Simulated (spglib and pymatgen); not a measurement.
## Y(ZnP)$_{3}$ in P6₃/mmc

```cif
data_P6Y2Zn6
_chemical_formula_sum 'Y2 Zn6 P6'
_space_group_name_H-M_alt 'P63/mmc'
_space_group_IT_number 194
_space_group_name_Hall '-P 6c 2c'
_cell_length_a 3.97228
_cell_length_b 3.97228
_cell_length_c 19.79530
_cell_angle_alpha 90.000
_cell_angle_beta 90.000
_cell_angle_gamma 120.000
loop_
_atom_site_label
_atom_site_type_symbol
_atom_site_symmetry_multiplicity
_atom_site_Wyckoff_symbol
_atom_site_fract_x
_atom_site_fract_y
_atom_site_fract_z
_atom_site_occupancy
Y1 Y 2 a 0.00000 0.00000 0.00000 1
Zn1 Zn 2 d 0.66667 0.33333 0.25000 1
Zn2 Zn 4 f 0.33333 0.66667 0.12879 1
P1 P 4 f 0.66667 0.33333 0.08467 1
P2 P 2 c 0.33333 0.66667 0.25000 1
```

### Question
What layers does a cut along (100) meet, and what is the surface unit cell?

### Answer
Surface mesh 3.972 Å × 19.795 Å, angle 90.0°, area 78.63 Å². The stacking repeats (up to a lateral shift) every 3.440 Å. Layers (atoms within 0.1 Å grouped), per mesh:

```tsv
layer	height (Å)	atoms	gap to next (Å)
1	0.00	Y2	1.15
2	1.15	P3 Zn3	1.15
3	2.29	P3 Zn3	1.15
```

The structure is the DFT-relaxed one (GGA, GGA+U or r2SCAN) of Materials Project entry mp-1207692. Analysis: spglib and pymatgen, 0.01 Å.
